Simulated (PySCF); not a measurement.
Gas-phase reaction: 3 B(OH)₃ = B₃O₃H₃ + 3 H₂O + 3 O

Computed with PySCF and rigid-rotor harmonic-oscillator thermochemistry at 1 bar. † marks an energy on the PBE0/def2-TZVP geometry and frequencies. MP2 freezes the core. Open shells (unrestricted): O (multiplicity 3); the rest are closed-shell singlets. Spin-orbit splitting is ignored; it lowers the true energy and changes the entropy of O. MP2 isn't extrapolated to the basis-set limit.

r2SCAN/def2-TZVP† gives ΔH°(298 K) = 1884 kJ.

Problem. What do PBE/def2-TZVP†, MP2/def2-TZVPP†, HF/def2-TZVP† give?

Solution. PBE/def2-TZVP†: 1941 kJ; MP2/def2-TZVPP†: 1925 kJ; HF/def2-TZVP†: 1212 kJ. For scale, ΔH°(298 K) is 1884 kJ at this level, 1874 kJ at ωB97M-V/def2-TZVP†, and runs from 1154 to 2711 kJ over the 20 levels computed.
